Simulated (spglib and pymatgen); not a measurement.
```yaml
crystal:
  lattice:
    - [0.00000, 5.98474, 5.98474]
    - [5.98474, 0.00000, 5.98474]
    - [5.98474, 5.98474, 0.00000]
  atoms:
    - { symbol: Cs, position: [0.75000, 0.75000, 0.75000] }
    - { symbol: Cs, position: [0.25000, 0.25000, 0.25000] }
    - { symbol: Tl, position: [0.50000, 0.50000, 0.50000] }
    - { symbol: Sb, position: [0.00000, 0.00000, 0.00000] }
    - { symbol: Br, position: [0.76448, 0.23552, 0.23552] }
    - { symbol: Br, position: [0.23552, 0.76448, 0.76448] }
    - { symbol: Br, position: [0.23552, 0.76448, 0.23552] }
    - { symbol: Br, position: [0.76448, 0.23552, 0.76448] }
    - { symbol: Br, position: [0.23552, 0.23552, 0.76448] }
    - { symbol: Br, position: [0.76448, 0.76448, 0.23552] }
```

Problem. Write the same structure as an XYZ file.

Solution. 
```xyz
10
Lattice="0.0000 5.9847 5.9847 5.9847 0.0000 5.9847 5.9847 5.9847 0.0000" Properties=species:S:1:pos:R:3 pbc="T T T"
Cs     8.9771     8.9771     8.9771
Cs     2.9924     2.9924     2.9924
Tl     5.9847     5.9847     5.9847
Sb     0.0000     0.0000     0.0000
Br     2.8191     5.9847     5.9847
Br     9.1504     5.9847     5.9847
Br     5.9847     2.8191     5.9847
Br     5.9847     9.1504     5.9847
Br     5.9847     5.9847     2.8191
Br     5.9847     5.9847     9.1504
```

Structure: Materials Project mp-1112108, relaxed with DFT. By spglib and pymatgen, symprec 0.01 Å.
